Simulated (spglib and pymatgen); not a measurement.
```cif
data_Lu8Pb4Se16
_chemical_formula_sum 'Lu8 Pb4 Se16'
_space_group_name_H-M_alt 'Pnma'
_space_group_IT_number 62
_space_group_name_Hall '-P 2ac 2n'
_cell_length_a 12.61167
_cell_length_b 4.06911
_cell_length_c 14.74890
_cell_angle_alpha 90.000
_cell_angle_beta 90.000
_cell_angle_gamma 90.000
loop_
_space_group_symop_operation_xyz
  'x, y, z'
  '-x, -y, -z'
  '-x+1/2, -y, z+1/2'
  'x+1/2, y, -z+1/2'
  'x+1/2, -y+1/2, -z+1/2'
  '-x+1/2, y+1/2, z+1/2'
  '-x, y+1/2, -z'
  'x, -y+1/2, z'
loop_
_atom_site_label
_atom_site_type_symbol
_atom_site_symmetry_multiplicity
_atom_site_Wyckoff_symbol
_atom_site_fract_x
_atom_site_fract_y
_atom_site_fract_z
_atom_site_occupancy
Lu1 Lu 4 c 0.06023 0.75000 0.11236 1
Lu2 Lu 4 c 0.41673 0.25000 0.09690 1
Pb1 Pb 4 c 0.24051 0.75000 0.33308 1
Se1 Se 4 c 0.20545 0.25000 0.16795 1
Se2 Se 4 c 0.12659 0.25000 0.46916 1
Se3 Se 4 c 0.02921 0.25000 0.71492 1
Se4 Se 4 c 0.41069 0.25000 0.42445 1
```

### Question
What layers does a cut along (010) meet, and what is the surface unit cell?

### Answer
Surface mesh 12.612 Å × 14.749 Å, angle 90.0°, area 186.01 Å². The stacking repeats (up to a lateral shift) every 4.069 Å. Layers (atoms within 0.1 Å grouped), per mesh:

```tsv
layer	height (Å)	atoms	formal charge	gap to next (Å)
1	0.00	Lu4 Pb2 Se8	0	2.03
2	2.03	Lu4 Pb2 Se8	0	2.03
```

With formal charges Lu +3, Pb +2, Se -2: every layer is neutral, Tasker type I (non-polar).

Coordinates from mp-1192914 of the Materials Project (computed, not measured). Worked out with spglib and pymatgen to 0.01 Å.
